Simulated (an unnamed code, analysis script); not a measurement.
**VS2: energy against the total moment**

Aim: the energy of VS2 as its total moment is fixed at a series of values, and its answer to a field.

Program: the unnamed code. Level of theory: PBE with U = 3.2 eV on V d, PAW set soft_2. Results are calculated unless marked as measured.

### 1. The starting structure

It takes space group P-3m1 (No. 164, trigonal). Conventional cell: a = 3.270 Å, b = 3.270 Å, c = 5.933 Å, α = 90.00°, β = 90.00°, γ = 120.00°. Nearest to V lie 6 S at 2.36 Å. Nearest to S lie 3 V at 2.36 Å. Farther neighbours and most contacts between anions are not listed.

As a file:

```cif
data_structure
_symmetry_space_group_name_H-M 'P 1'
_symmetry_Int_Tables_number 1
_cell_length_a 3.2697
_cell_length_b 3.2697
_cell_length_c 5.9331
_cell_angle_alpha 90.000
_cell_angle_beta 90.000
_cell_angle_gamma 120.000
_cell_volume 54.93
loop_
_atom_site_label
_atom_site_type_symbol
_atom_site_fract_x
_atom_site_fract_y
_atom_site_fract_z
_atom_site_occupancy
V1 V 0.00000 0.00000 0.00000 1
S2 S 0.66667 0.33333 0.76062 1
S3 S 0.33333 0.66667 0.23938 1
```

The cell comes from the Materials Project, a database of computed structures, and the real compound, where it exists, may take another one.

### 2. The collinear state

The work starts on two spin channels, which tell the size of the moments.

input.yaml

```yaml
crystal:
  lattice:
    - [3.2696652275, 0.0, 0.0]
    - [-1.6348326138, 2.8316131489, 0.0]
    - [0.0, 0.0, 5.93307177]
  atoms:
    - { symbol: V, position: [0.0, 0.0, 0.0], spin: 2.0 }
    - { symbol: S, position: [0.66666667, 0.33333333, 0.76062333] }
    - { symbol: S, position: [0.33333333, 0.66666667, 0.23937667] }
magnetization:
  spin_polarized: true
kpoints:
  mp_grid: { grid: [7, 7, 4] }
hamiltonian:
  xc: pbe
  hubbard: { sites: [{ species: V, l: d, u_eff: 3.2 }] }
scf:
  occupations: { method: methfessel_paxton, width: 0.05 }
  max_iter: 120
  convergence: { dr2_threshold: 1.0e-08 }
```

Run with:

```console
$ dft run input.yaml --threads 1 --pin off --max-ram 2048MiB --backend cpu --events-out ev --progress --plain --runs-dir out
```

Numbers of over 12 decimals in the logs are rounded to 6 here.

Log:

```text
V: projections on atomic orbitals take those of the free atom [Ne] 3s2 3p6 3d3 4s2, of charge +0.00 (hamiltonian.pseudopotentials.projection_atoms); the dataset's partial waves leave at most 5.8e-7 of an orbital's norm unspanned inside its sphere
S: projections on atomic orbitals take those of the free atom [Ne] 3s2 3p4, of charge +0.00 (hamiltonian.pseudopotentials.projection_atoms); the dataset's partial waves leave at most 1.6e-7 of an orbital's norm unspanned inside its sphere
Engine: dft, x86_64-unknown-linux-gnu
Pseudopotentials: kind: paw
Pseudopotential: V, paw, valence charge 13, recommended cutoff 420 eV (normal), V.paw
Pseudopotential: S, paw, valence charge 6, recommended cutoff 420 eV (normal), S.paw
Functional definition: PBE
  parameter kappa = 0.804
  parameter beta = 0.066725
  exchange = pbe_x(kappa = kappa, mu = beta*pi^2/3)
  correlation = pbe_c(beta = beta)
Crystal: 3 atoms, lattice volume = 54.931 Å³
Basis set: ecut = 420 eV, 1087 PW (Γ)
Bands: 18, of which v1, the nominal top of the filled ones, is band 13 counted from 1 (12 counted from 0)
Symmetry: 12 space group operations
Space group: P-3m1 (ITA 164), of the structure as read, at distance tolerance 3.8e-5 Å
Magnetic group: BNS 164.85 (UNI 1315), of the structure as read, at distance tolerance 3.8e-5 Å
k-points: 28 of 196
Non-local potential: V, projectors of the file, l = 0: 3, l = 1: 2, l = 2: 3, l = 3: 1
Non-local potential: S, projectors of the file, l = 0: 2, l = 1: 2, l = 2: 2
PAW form: soft (Blöchl's): semilocal exchange-correlation on the pseudo side does not see the compensation charge
PAW one-centre angular grid: V, 590 points (default); XC on 64 Gauss nodes
PAW one-centre angular grid: S, 110 points (default); XC on 64 Gauss nodes
Initial density: superposition of atomic densities (chi_scale 0.1, normalization cell, long waves kept (reshape's long-wave potential 0.05 eV rms))
Starting moments: Σ|m| = 2 μB on 1 of 3 sites
Initial wavefunctions: pseudopotential atomic-orbital guess
Functional: x = pbe(κ = 0.804, μ = 0.219515), c = pbe(β = 0.066725)
SCF iter   1: F=—  HF=-4716.054727 eV  |F-HF|=—  |Δ(HF+E_count)|=         —  Δρ=2.63e-2 (↑2.60e-2 ↓2.63e-2)  dr2=2.22e0  dr2_m=1.35e-1  M=1.082 μB ∫|m|=2.171 μB  β_m=0.30  ethr=3.10e-3  ⟨swp⟩=5.6  Hψ=5056  notcnv=0
preconditioner: auto → Kerker (q_TF=auto, 2.393 Å⁻¹)  [metal: Δε(μ)=0.008 eV  Ē_g=8.484 eV  σ=0.050 eV  W_gap=0.09  n_scr=10 (ndim 8)  ℏωp=20.7 eV  f_vac=0.002  D(μ)=1.59/eV (n_scr^D=10)]
spin=Collinear: Kerker preconditioning applied to the charge; magnetization (m = ρ↑ − ρ↓) channel mixes plain (no charge-response kernel on spin).
SCF iter   2: F=—  HF=-4715.985952 eV  |F-HF|=—  |Δ(HF+E_count)|=   6.88e-2  Δρ=2.03e-2 (↑1.72e-2 ↓2.03e-2)  dr2=1.71e0  dr2_m=6.47e-2  M=1.084 μB ∫|m|=2.230 μB  β_m=0.30  ethr=3.10e-3  ⟨swp⟩=2.0  Hψ=1699  notcnv=0  defer=7
SCF iter   3: F=—  HF=-4715.735576 eV  |F-HF|=—  |Δ(HF+E_count)|=   2.50e-1  Δρ=1.28e-2 (↑1.28e-2 ↓1.07e-2)  dr2=2.42e-1  dr2_m=4.34e-2  M=1.082 μB ∫|m|=2.157 μB  β_m=0.30  ethr=3.10e-3  ⟨swp⟩=2.2  Hψ=1597  notcnv=0  defer=7
SCF iter   4: F=—  HF=-4715.723626 eV  |F-HF|=—  |Δ(HF+E_count)|=         —  Δρ=8.36e-3 (↑8.36e-3 ↓8.05e-3)  dr2=6.94e-2  dr2_m=2.24e-2  M=1.082 μB ∫|m|=2.174 μB  β_m=0.30  ethr=9.66e-4  ⟨swp⟩=2.2  Hψ=1685  notcnv=0  defer=44
Mixer restart at iter 4: flushing history
SCF iter   5: F=—  HF=-4715.747910 eV  |F-HF|=—  |Δ(HF+E_count)|=   2.43e-2  Δρ=6.37e-3 (↑5.89e-3 ↓6.37e-3)  dr2=5.54e-2  dr2_m=1.24e-2  M=1.082 μB ∫|m|=2.187 μB  β_m=1.00  ethr=2.78e-4  ⟨swp⟩=2.0  Hψ=1255  notcnv=0  defer=44
SCF iter   6: F=—  HF=-4715.768808 eV  |F-HF|=—  |Δ(HF+E_count)|=   2.09e-2  Δρ=3.42e-3 (↑3.42e-3 ↓2.94e-3)  dr2=4.40e-2  dr2_m=5.59e-4  M=1.081 μB ∫|m|=2.211 μB  β_m=1.00  ethr=2.22e-4  ⟨swp⟩=2.0  Hψ=1274  notcnv=0  defer=42
SCF iter   7: F=—  HF=-4715.781679 eV  |F-HF|=—  |Δ(HF+E_count)|=   1.29e-2  Δρ=6.44e-3 (↑6.44e-3 ↓2.43e-3)  dr2=4.27e-2  dr2_m=2.94e-3  M=1.042 μB ∫|m|=2.164 μB  β_m=0.30  ethr=1.76e-4  ⟨swp⟩=2.3  Hψ=1693  notcnv=0  defer=42
SCF iter   8: F=—  HF=-4715.782806 eV  |F-HF|=—  |Δ(HF+E_count)|=   1.13e-3  Δρ=1.44e-3 (↑1.44e-3 ↓1.31e-3)  dr2=8.41e-3  dr2_m=3.29e-4  M=1.075 μB ∫|m|=2.182 μB  β_m=0.30  ethr=1.71e-4  ⟨swp⟩=2.1  Hψ=1316  notcnv=0  defer=41
SCF iter   9: F=—  HF=-4715.788223 eV  |F-HF|=—  |Δ(HF+E_count)|=   5.42e-3  Δρ=2.43e-3 (↑2.43e-3 ↓2.00e-3)  dr2=1.35e-2  dr2_m=3.50e-4  M=1.081 μB ∫|m|=2.190 μB  β_m=1.00  ethr=3.36e-5  ⟨swp⟩=2.5  Hψ=1904  notcnv=0  defer=40
[...]
spin-set hold released at iteration 22 (site moments' squared step at or under half its running peak, from the soft ceiling on): the magnetisation degrees of freedom join the quasi-Newton model from the next iteration; the mixer history was flushed
[...]
iteration 39: the input's own smearing fills from here on; a Gaussian of 0.05 eV has filled iterations ahead of it
[...]
SCF 1 converged in 45 iterations: F = -4715.857191 eV  dr2 = 2.59e-9
  greatest PAW one-centre occupation: 1.000 electrons in one spin orbital (limit 2), on the V atom at site 0 (counted from 0), in its partial waves of l = 0
[...]
spin=Collinear: Kerker preconditioning applied to the charge; magnetization (m = ρ↑ − ρ↓) channel mixes plain (no charge-response kernel on spin).
[...]
SCF 4 converged in 9 iterations: F = -4715.907141 eV  dr2 = 4.78e-10
[...]
preconditioner: auto → Kerker (q_TF=auto, 2.393 Å⁻¹)  [metal: Δε(μ)=0.020 eV  Ē_g=8.440 eV  σ=0.050 eV  W_gap=0.31  n_scr=10 (ndim 8)  ℏωp=20.7 eV  f_vac=0.017  D(μ)=0.61/eV (n_scr^D=2)]
spin=Collinear: Kerker preconditioning applied to the charge; magnetization (m = ρ↑ − ρ↓) channel mixes plain (no charge-response kernel on spin).
[...]
SCF iter   5: F=-4715.906787 eV  HF=-4715.906787 eV  |F-HF|=2.34e-9  |Δ(HF+E_count)|=   1.83e-7  S|Δr|=    0.00e0  Δρ=3.32e-6 (↑3.32e-6 ↓1.58e-6)  dr2=5.20e-9  dr2_m=2.05e-9  M=1.082 μB ∫|m|=1.864 μB  ethr=4.00e-11  ⟨swp⟩=3.7  Hψ=5981  notcnv=0
SCF 5 converged in 5 iterations: F = -4715.906787 eV  dr2 = 5.20e-9
Initial wavefunctions: those read from a saved state, or passed on in memory by an earlier step or the calling program
iter 1 solved again at ethr=6.20e-7 eV; its pass at ethr=3.10e-3 eV (dr2=1.55e-4 eV) is discarded
SCF iter   1: F=—  HF=-4715.917393 eV  |F-HF|=—  |Δ(HF+E_count)|=         —  Δρ=6.08e-4 (↑6.08e-4 ↓1.41e-4)  dr2=1.55e-4  dr2_m=5.33e-5  M=1.092 μB ∫|m|=1.861 μB  β_m=0.30  ethr=6.20e-7  ⟨swp⟩=1.0  Hψ=10001  notcnv=0
preconditioner: auto → Kerker (q_TF=auto, 2.393 Å⁻¹)  [metal: Δε(μ)=0.009 eV  Ē_g=8.440 eV  σ=0.100 eV  W_gap=0.02  n_scr=10 (ndim 8)  ℏωp=20.7 eV  f_vac=0.017  D(μ)=0.70/eV (n_scr^D=2)]
spin=Collinear: Kerker preconditioning applied to the charge; magnetization (m = ρ↑ − ρ↓) channel mixes plain (no charge-response kernel on spin).
SCF iter   2: F=-4715.917437 eV  HF=-4715.917416 eV  |F-HF|=2.19e-5  |Δ(HF+E_count)|=   2.24e-5  Δρ=4.29e-4 (↑4.29e-4 ↓1.17e-4)  dr2=5.68e-5  dr2_m=2.85e-5  M=1.092 μB ∫|m|=1.861 μB  ethr=4.00e-7  ⟨swp⟩=1.0  Hψ=4800  notcnv=0
SCF 6 converged in 2 iterations: F = -4715.917437 eV  dr2 = 5.68e-5
Symmetry: 2 space group operations
k-points: 99 of 196
iter 1 solved again at ethr=2.26e-7 eV; its pass at ethr=4.00e-6 eV (dr2=5.66e-5 eV) is discarded
SCF iter   1: F=—  HF=-4715.917416 eV  |F-HF|=—  |Δ(HF+E_count)|=         —  Δρ=4.29e-4 (↑4.29e-4 ↓1.17e-4)  dr2=5.65e-5  dr2_m=2.86e-5  M=1.092 μB ∫|m|=1.861 μB  ethr=2.26e-7  ⟨swp⟩=1.0  Hψ=20882  notcnv=0
preconditioner: auto → Kerker (q_TF=auto, 2.393 Å⁻¹)  [metal: Δε(μ)=0.009 eV  Ē_g=8.442 eV  σ=0.100 eV  W_gap=0.02  n_scr=10 (ndim 8)  ℏωp=20.7 eV  f_vac=0.017  D(μ)=0.70/eV (n_scr^D=2)]
spin=Collinear: Kerker preconditioning applied to the charge; magnetization (m = ρ↑ − ρ↓) channel mixes plain (no charge-response kernel on spin).
SCF iter   2: F=—  HF=-4715.917486 eV  |F-HF|=—  |Δ(HF+E_count)|=   7.08e-5  Δρ=7.77e-5 (↑4.38e-5 ↓7.77e-5)  dr2=5.80e-6  dr2_m=7.36e-7  M=1.092 μB ∫|m|=1.858 μB  ethr=4.00e-6  ⟨swp⟩=1.0  Hψ=15731  notcnv=0
SCF iter   3: F=—  HF=-4715.917488 eV  |F-HF|=—  |Δ(HF+E_count)|=   1.18e-6  Δρ=1.31e-5 (↑1.31e-5 ↓1.13e-5)  dr2=4.10e-7  dr2_m=3.82e-8  M=1.092 μB ∫|m|=1.857 μB  ethr=3.08e-8  ⟨swp⟩=1.0  Hψ=9512  notcnv=0
SCF iter   4: F=—  HF=-4715.917488 eV  |F-HF|=—  |Δ(HF+E_count)|=   1.13e-7  Δρ=2.61e-6 (↑2.61e-6 ↓2.32e-6)  dr2=8.57e-9  dr2_m=6.08e-10  M=1.092 μB ∫|m|=1.857 μB  ethr=4.00e-11  ⟨swp⟩=1.5  Hψ=10947  notcnv=0
SCF iter   5: F=-4715.917488 eV  HF=-4715.917488 eV  |F-HF|=6.93e-10  |Δ(HF+E_count)|=   1.04e-8  Δρ=6.54e-7 (↑6.54e-7 ↓5.67e-7)  dr2=8.70e-10  dr2_m=6.12e-11  M=1.092 μB ∫|m|=1.857 μB  ethr=4.00e-11  ⟨swp⟩=1.0  Hψ=10408  notcnv=0
an SCF along what the orbitals of the run's state read of its open shells (or to have them read: on a GPU, or by another smearing), with 10 of the crystal's symmetry operations given up (99 k-points in place of 28), reached no lower state that the run goes on to. This is no proof of a minimum
this state was not tested for a lower state beside it, because cold or Methfessel-Paxton smearing, or corrected tetrahedra, fill the levels in a way that the test cannot read (fill_not_monotonic; see scf.lower_state_search)
SCF converged after 5 iterations
Magnetization: 1.0816 μB (13.0408 up, 11.9592 down)
Absolute magnetization: 1.8635 μB (∫|ρ↑−ρ↓|, with the PAW one-centre terms)
Spin contamination: 0.1964 ħ² per cell (⟨S²⟩ above its minimum at these occupations)
Per-site moments (μB) at R_I (Å): [(1.249279, 0.974465), (-0.153009, 0.974465), (-0.153009, 0.974465)]
Free energy (F): -4715.906787 eV
Harris-Foulkes:  -4715.906787 eV  (|F-HF|=2.34e-9)
Internal energy: -4715.906729 eV  (E = F + TS)
E sigma→0 (E₀):  -4715.906773 eV
Entropy (-TS):   -0.000058 eV (-0.019 meV/atom)
Fermi energy:    8.055895 eV
Step filling:    the computed levels leave a gap of 0.0092 eV = 0.2 smearing widths at the electron count; against every level under it full and every level over it empty, smearing changes F+E_penalty+E_count by -0.091 meV and its σ→0 estimate by -0.077 meV
--- Per-component energies (eV) ---
  E_band       = -246.440583
  E_kinetic    = 549.578681
  E_local      = -2092.033280  (includes V_loc(G=0)·N_el)
  E_nonlocal   = 10.985081
  E_hartree    = 916.036771
  E_xc         = -324.949836
  E_vxc        = -340.544409  (∫ρ·V_xc dr)
  E_hubbard    = 2.759754  (on-site DFT+U / exact-exchange correction)
  E_vhub       = -0.314920  (the Hubbard potential's part of the band-sum identity)
  E_paw        = -2312.706961  (= ΣΔE_a)
  E_vpaw       = -206.182495  (= ΣTr[D̂ρ^β])
  E_aug_tail   = 0.000271  (compensation charges beyond the density's cutoff)
  E_ewald      = -1465.577212
  E_smearing   = -0.000058  (= −TS)
  E_closure    = -0.000000  (closes the sum)
  Σ components = -4715.906787   (vs F -4715.906787, Δ=0.00e0)
--- Band table (eV; the first three rows and the last of 120) ---
  k-point 0 ↑: bands = [... 9 lower, 6.1315, 7.0135, 7.7713, 8.5156, 8.6274, 8.6304, 11.3095, 11.5800, ... 1 higher]
  k-point 1 ↑: bands = [... 9 lower, 6.1291, 6.6615, 7.0649, 8.5795, 8.5823, 8.9479, 11.3918, 11.6599, ... 1 higher]
  k-point 2 ↑: bands = [... 9 lower, 5.6663, 6.1266, 7.0424, 8.5328, 8.5361, 9.1192, 11.4733, 11.7396, ... 1 higher]
  k-point 59 ↓: bands = [... 9 lower, 5.5202, 5.7037, 6.7250, 9.1036, 10.8018, 11.1499, 12.1693, 12.4391, ... 1 higher]
Occupation matrices written to <dir>
```

Wall time 3.6 min (1 thread of Intel Xeon Platinum 8259CL at 2.50GHz (Skylake/Cascade Lake), shared host); peak memory 0.79 GiB.

Reading the cycles: dr2 is the Hartree energy of the density residual (eV), the measure of convergence; HF is the Harris–Foulkes estimate of the energy, which meets the free energy F at convergence.

Spin moment in the atom's sphere by atom:

| atom | spin moment in the atom's sphere (μB) |
| --- | --- |
| V1 | 1.25 |
| S2 | -0.15 |
| S3 | -0.15 |

Tables count atoms from 1; parts of the log count from 0.

The run ends ferromagnetic on the main sites, with smaller opposed moments on others, with a net moment of 1.08 μB a cell. With one V atom carrying the moment, parallel order of its images is forced by the cell, not found.

### 3. Without spin

The state without spin is the zero of E(M).

input.yaml, the sections that differ from step 2:

```yaml
crystal:
  lattice:
    - [3.2696652275, 0.0, 0.0]
    - [-1.6348326138, 2.8316131489, 0.0]
    - [0.0, 0.0, 5.93307177]
  atoms:
    - { symbol: V, position: [0.0, 0.0, 0.0] }
    - { symbol: S, position: [0.66666667, 0.33333333, 0.76062333] }
    - { symbol: S, position: [0.33333333, 0.66666667, 0.23937667] }
basis:
  ecutwfc: 420.0
output:
  eigenvalues: true
# kpoints, hamiltonian, scf: as in step 2
# magnetization: removed
```

Log:

```text
[...]
Crystal: 3 atoms, lattice volume = 54.931 Å³
Basis set: ecut = 420 eV, 1087 PW (Γ)
Bands: 17, of which v1, the nominal top of the filled ones, is band 13 counted from 1 (12 counted from 0)
Symmetry: 12 space group operations
[...]
k-points: 28 of 196
[...]
SCF iter   1: F=—  HF=-4716.748233 eV  |F-HF|=—  |Δ(HF+E_count)|=         —  Δρ=9.88e-2  dr2=1.44e1  ethr=3.10e-3  ⟨swp⟩=5.7  Hψ=2452  notcnv=0
[...]
SCF iter  15: F=-4715.370625 eV  HF=-4715.370625 eV  |F-HF|=6.37e-12  |Δ(HF+E_count)|=   1.23e-9  S|Δr|=    0.00e0  Δρ=2.79e-7  dr2=2.69e-11  ethr=4.00e-11  ⟨swp⟩=3.0  Hψ=937  notcnv=0
SCF 1 converged in 15 iterations: F = -4715.370625 eV  dr2 = 2.69e-11
[...]
SCF converged after 15 iterations
Stability not checked: this state was not tested for a lower state beside it, because cold or Methfessel-Paxton smearing, or corrected tetrahedra, fill the levels in a way that the test cannot read (fill_not_monotonic; see scf.lower_state_search)
Free energy (F): -4715.370625 eV
[...]
Internal energy: -4715.370252 eV  (E = F + TS)
E sigma→0 (E₀):  -4715.370532 eV
Entropy (-TS):   -0.000374 eV (-0.125 meV/atom)
Fermi energy:    8.478782 eV
[...]
--- Band table (eV; the first three rows and the last of 28) ---
  k-point 0: bands = [... 9 lower, 7.6597, 8.0097, 8.0097, 8.4943, 8.4943, 8.8086, 11.4753, 11.4753]
  k-point 1: bands = [... 9 lower, 6.6302, 8.0073, 8.0073, 8.4462, 8.4462, 9.2235, 11.5552, 11.5552]
  k-point 2: bands = [... 9 lower, 5.5730, 8.0055, 8.0055, 8.3991, 8.3991, 9.4163, 11.6350, 11.6350]
  k-point 27: bands = [... 9 lower, 4.8995, 5.6290, 5.7377, 9.0256, 9.0815, 9.5157, 10.7707, 11.4710]
Occupation matrices written to <dir>
```

Elapsed: 3.5 s, on 1 thread; peak memory 0.36 GiB.

The free collinear run lies 536 meV below it.

[end of part 1 of 2]

[Logs and program files are shortened in this print: banners, set-up blocks, solver, clock and traceback lines can be left out without a mark of their own.]

[Logs are printed without paths, hosts, clocks, repeated set-up lines and the standing remarks that a program may print on its own settings, such as how far it seeks lower states.]

[Hosts, paths, dates, database ids (printed as entryN), source tags and the programs' standing remarks are cut or masked in the printed files.]
